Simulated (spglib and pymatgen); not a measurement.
The cell below is in an arbitrary setting: basis, origin, orientation and order of atoms are not standard.

```
V5Si3N
1.0
    4.10563    -0.34774    -2.72215
    0.18457    -1.01562    -8.55071
    2.18170     5.38668    -6.35642
N Si V
2 6 10
Direct
  0.44818   0.39618   0.83390
  0.94818   0.39618   0.83390
  0.78862   0.39618   0.24346
  0.28862   0.80574   0.83390
  0.60774   0.98662   0.83390
  0.10774   0.39618   0.42434
  0.19818   0.80574   0.42434
  0.69818   0.98662   0.24346
  0.28152   0.72951   0.16723
  0.96965   0.62471   0.83390
  0.46965   0.39618   0.06243
  0.61485   0.06285   0.50056
  0.78152   0.72951   0.16723
  0.92671   0.16765   0.83390
  0.11485   0.06285   0.50056
  0.42671   0.39618   0.60537
  0.69818   0.62471   0.60537
  0.19818   0.16765   0.06243
```

Q: What is the symmetry of this crystal? Give space group, standard cell and sites.

A: Hexagonal, point group 6/mmm, Pearson symbol hP18; the primitive cell holds 18 atoms. Sites, in one of the equivalent choices of origin:

Space group P6₃/mcm (No. 193); a = b = 7.056 Å, c = 4.938 Å, α = β = 90.00°, γ = 120.00°

```
atom  site  symmetry       x       y       z
----  ----  --------  ------  ------  ------
V       6g       m2m  0.2285  0.2285  0.2500
V       4d       3.2  0.3333  0.6667  0.0000
Si      6g       m2m  0.5904  0.5904  0.2500
N       2b      -3.m  0.0000  0.0000  0.0000
```

Structure: Materials Project mp-1207841, relaxed with DFT. (spglib and pymatgen; tolerance 0.01 Å.)
